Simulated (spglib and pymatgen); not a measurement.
## Ba$_{2}$PdO$_{3}$ in Immm

Space group Immm (No. 71); a = 3.8795 Å, b = 4.1150 Å, c = 13.3715 Å, α = β = γ = 90.00°

```tsv
atom	site	symmetry	x	y	z
Ba	4i	mm2	0.0000	0.0000	0.3547
Pd	2a	mmm	0.0000	0.0000	0.0000
O	4i	mm2	0.0000	0.0000	0.1542
O	2d	mmm	0.0000	0.5000	0.0000
```

Q: List all atoms of the conventional cell.

A: 12 atoms, in fractional coordinates:

```
atom       x       y       z
----  ------  ------  ------
Ba    0.0000  0.0000  0.3547
Ba    0.0000  0.0000  0.6453
Ba    0.5000  0.5000  0.1453
Ba    0.5000  0.5000  0.8547
Pd    0.0000  0.0000  0.0000
Pd    0.5000  0.5000  0.5000
O     0.0000  0.0000  0.1542
O     0.0000  0.0000  0.8458
O     0.5000  0.5000  0.3458
O     0.5000  0.5000  0.6542
O     0.0000  0.5000  0.0000
O     0.5000  0.0000  0.5000
```

The structure is the DFT-relaxed one (GGA, GGA+U or r2SCAN) of Materials Project entry mp-29352. (spglib and pymatgen; tolerance 0.01 Å.)
